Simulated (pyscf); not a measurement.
Thermochemistry of product channels of HO–AlH₂ (SMILES [OH][AlH2]) + H• (SMILES [H]) on the doublet surface, in eV, from ωB97M-D3(BJ)/def2-TZVP energies (ideal gas, 1 atm, RRHO with modes under 100 cm⁻¹ raised to 100, one conformer, R ln 2 for rigid chiral ones). PySCF, gas phase, ωB97X-D3(BJ)/def2-SVP geometries.

```tsv
products	ΔE	ΔH(298 K)	ΔG(298 K)	ΔG(600 K)
•O–AlH₂ (SMILES [O][AlH2]) + H₂ (SMILES [H][H])	+0.67	+0.64	+0.60	+0.57
[HO–AlH]• (SMILES [OH][AlH]) + H₂ (SMILES [H][H])	-0.81	-0.74	-0.79	-0.84
OH• (SMILES [OH]) + AlH (SMILES [AlH]) [singlet] + H₂ (SMILES [H][H])	+3.22	+3.18	+2.78	+2.37
O (SMILES [O]) [triplet] + AlH₂• (SMILES [AlH2]) + H₂ (SMILES [H][H])	+5.69	+5.58	+5.18	+4.77
```

These are energies of the channels, which say nothing of barriers. Left out: orbital degeneracy and the spin-orbit lowering of OH, O.
